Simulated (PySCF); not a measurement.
Gas-phase reaction: TiCl₄ + H₂O ⇌ TiCl₄.H₂O

Energies from PySCF, thermal terms from the rigid-rotor harmonic-oscillator model, ideal gas at 1 bar. † marks an energy on the PBE0/def2-TZVP geometry and frequencies; other levels use their own. MP2 and CCSD(T) freeze the core. All species are closed-shell singlets. Adducts (TiCl₄.H₂O) have no counterpoise correction, and HF, PBE, BLYP, B3LYP and PBE0 lack dispersion. TiCl₄.H₂O: computed as isolated molecules; such fragments, hydroxides, amides, oligomers or adducts are transient or little studied in the gas. MP2 isn't extrapolated to the basis-set limit; its ΔH°(298 K) is -50.2 kJ in def2-SVP and -28.5 kJ in def2-TZVPP. CCSD(T) isn't extrapolated to the basis-set limit. The harmonic model lacks anharmonicity and excited electronic states, which grow with temperature; levels with a mode under 35 cm⁻¹ are left out. Soft modes under 120 cm⁻¹ make the harmonic entropy rough for TiCl₄, TiCl₄.H₂O. Warning, large T1 diagnostic: TiCl₄, TiCl₄.H₂O (CCSD(T)/def2-SVP†).

```
level              ΔE electronic, kJ  ΔH°(298 K), kJ  ΔS°(298 K), J/K  ΔG°(2500 K), kJ
-----------------  -----------------  --------------  ---------------  ---------------
CCSD(T)/def2-SVP†                -57             -51             -116              194
MP2/def2-SVP†                    -57             -50             -116              195
MP2/def2-TZVPP†                  -35             -29             -116              216
PBE0/def2-TZVP                   -34             -27             -116              218
LDA/def2-TZVP†                   -68             -61             -116              184
```
ΔH° is lowest at LDA/def2-TZVP† and highest at PBE0/def2-TZVP. No reference value is set beside these.
